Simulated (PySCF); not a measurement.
Gas-phase reaction: 2 In(CH3)3.NH3 + C3H4 (propyne) ⇌ 2 In(CH3)3 + 3 CH2 + 2 NH2

Computed with PySCF and rigid-rotor harmonic-oscillator thermochemistry at 1 bar. † marks an energy on the PBE0/def2-TZVP geometry and frequencies. MP2 freezes the core. Open shells (unrestricted): CH2 (multiplicity 3), NH2 (multiplicity 2); the rest are closed-shell singlets. B3LYP is the form with VWN-RPA correlation. In: scalar-relativistic def2 core potential, no spin-orbit coupling. Adducts (In(CH3)3.NH3) have no counterpoise correction, and HF, PBE, BLYP, B3LYP and PBE0 lack dispersion. Methyl groups turn as free rotors in In(CH3)3. In(CH3)3.NH3: computed as isolated molecules; such fragments, hydroxides, amides, oligomers or adducts are transient or little studied in the gas. MP2 isn't extrapolated to the basis-set limit; its ΔH°(298 K) is 1569.5 kJ in def2-SVP and 1601.3 kJ in def2-TZVPP. The harmonic model lacks anharmonicity and excited electronic states, which grow with temperature; levels with a mode under 35 cm⁻¹ are left out. Soft modes under 120 cm⁻¹ make the harmonic entropy rough for In(CH3)3.NH3, In(CH3)3.

ΔH° and ΔS° at 298 K: B3LYP/def2-TZVP† 1482 kJ, 555 J/K; M06-2X/def2-TZVP† 1556 kJ, 555 J/K; MP2/def2-TZVPP† 1601 kJ, 555 J/K; PBE/def2-TZVP† 1541 kJ, 555 J/K.

Task: With the heat capacities included, give log10 K (1 bar) at 800, 1000, 1200, 1400, 1800 K from B3LYP/def2-TZVP†, M06-2X/def2-TZVP†, MP2/def2-TZVPP†, PBE/def2-TZVP†.

Result: 
```json
[
 {"T (K)": "800", "B3LYP/def2-TZVP†": "-68.2", "M06-2X/def2-TZVP†": "-73.0", "MP2/def2-TZVPP†": "-76.0", "PBE/def2-TZVP†": "-72.0"},
 {"T (K)": "1000", "B3LYP/def2-TZVP†": "-49.1", "M06-2X/def2-TZVP†": "-53.0", "MP2/def2-TZVPP†": "-55.4", "PBE/def2-TZVP†": "-52.2"},
 {"T (K)": "1200", "B3LYP/def2-TZVP†": "-36.5", "M06-2X/def2-TZVP†": "-39.8", "MP2/def2-TZVPP†": "-41.7", "PBE/def2-TZVP†": "-39.1"},
 {"T (K)": "1400", "B3LYP/def2-TZVP†": "-27.6", "M06-2X/def2-TZVP†": "-30.4", "MP2/def2-TZVPP†": "-32.1", "PBE/def2-TZVP†": "-29.8"},
 {"T (K)": "1800", "B3LYP/def2-TZVP†": "-16.0", "M06-2X/def2-TZVP†": "-18.1", "MP2/def2-TZVPP†": "-19.4", "PBE/def2-TZVP†": "-17.7"}
]
```
